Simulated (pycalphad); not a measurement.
# Phase fractions of Al-14.93Mg-2.25Cu (at.%)

All values are pycalphad results on the COST 507 light-alloy database (1999) (1 atm), not direct measurements. The database dates from 1999; later assessments differ in places, in temperatures and in the compounds included. Amounts are mole fractions of atoms. Kinetics are ignored, which matters at the lower temperatures.

| T (K) | liquid | fcc | SPHASE | TAU |
|---|---|---|---|---|
| 850 | 1.000 | - | - | - |
| 800 | 0.537 | 0.463 | - | - |
| 750 | 0.276 | 0.720 | 0.004 | - |
| 700 | - | 0.791 | 0.009 | 0.200 |
| 650 | - | 0.746 | - | 0.254 |
| 600 | - | 0.718 | - | 0.282 |
| 550 | - | 0.695 | - | 0.305 |
| 500 | - | 0.675 | - | 0.325 |
| 450 | - | 0.658 | - | 0.342 |
| 400 | - | 0.644 | - | 0.356 |
| 350 | - | 0.634 | - | 0.366 |

Database names, with the compositions (at.%) that they take in these runs: SPHASE: Al 50 Mg 25 Cu 25; TAU: Al 52-54 Mg 39 Cu 6-9.
